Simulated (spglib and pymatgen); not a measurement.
Space group Pccm (No. 49); a = 5.147 Å, b = 9.707 Å, c = 8.497 Å, α = β = γ = 90.00°

```csv
atom,site,symmetry,x,y,z
Cs,2g,222,0.0000,0.5000,0.2500
Bi,2e,222,0.0000,0.0000,0.2500
Mo,4q,..m,0.5226,0.1967,0.0000
O,4q,..m,0.2528,0.0683,0.0000
O,8r,1,0.2650,0.1896,0.3299
O,4q,..m,0.3819,0.3611,0.0000
```

Task: With the formal charges Cs +1, Bi +3, Mo +6, O -2, give the electrostatic site potentials and the Ewald energy per formula unit.

Result: Ewald energy -604.36 eV per CsBi(MoO4)2 (-58311 kJ/mol). Potentials: Cs (2g) -14.19 V, Bi (2e) -27.08 V, Mo (4q) -57.09 V, O (4q at 0.253, 0.068, 0.000) 29.91 V, O (8r) 27.40 V, O (4q at 0.382, 0.361, 0.000) 22.35 V (zero of potential: the cell average). This is the point-charge term alone, without repulsion, polarisation or covalency.

Coordinates from mp-1213697 of the Materials Project (computed, not measured). Analysis: spglib and pymatgen, 0.01 Å.
